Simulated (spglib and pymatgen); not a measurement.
# Cs$_{2}$KNiF$_{6}$: one structure

```yaml
crystal:
  lattice:
    - [0.00000, 4.54667, 4.54667]
    - [4.54667, 0.00000, 4.54667]
    - [4.54667, 4.54667, 0.00000]
  atoms:
    - { symbol: K, position: [0.50000, 0.50000, 0.50000] }
    - { symbol: Cs, position: [0.75000, 0.75000, 0.75000] }
    - { symbol: Cs, position: [0.25000, 0.25000, 0.25000] }
    - { symbol: Ni, position: [0.00000, 0.00000, 0.00000] }
    - { symbol: F, position: [0.78732, 0.21268, 0.78732] }
    - { symbol: F, position: [0.21268, 0.78732, 0.21268] }
    - { symbol: F, position: [0.78732, 0.21268, 0.21268] }
    - { symbol: F, position: [0.21268, 0.78732, 0.78732] }
    - { symbol: F, position: [0.78732, 0.78732, 0.21268] }
    - { symbol: F, position: [0.21268, 0.21268, 0.78732] }
```

Q: Convert this structure to an XYZ file.

A: 
```xyz
10
Lattice="0.0000 4.5467 4.5467 4.5467 0.0000 4.5467 4.5467 4.5467 0.0000" Properties=species:S:1:pos:R:3 pbc="T T T"
K      4.5467     4.5467     4.5467
Cs     6.8200     6.8200     6.8200
Cs     2.2733     2.2733     2.2733
Ni     0.0000     0.0000     0.0000
F      4.5467     7.1594     4.5467
F      4.5467     1.9340     4.5467
F      1.9340     4.5467     4.5467
F      7.1594     4.5467     4.5467
F      4.5467     4.5467     7.1594
F      4.5467     4.5467     1.9340
```

The structure is the DFT-relaxed one (GGA, GGA+U or r2SCAN) of Materials Project entry mp-557958. Worked out with spglib and pymatgen to 0.01 Å.
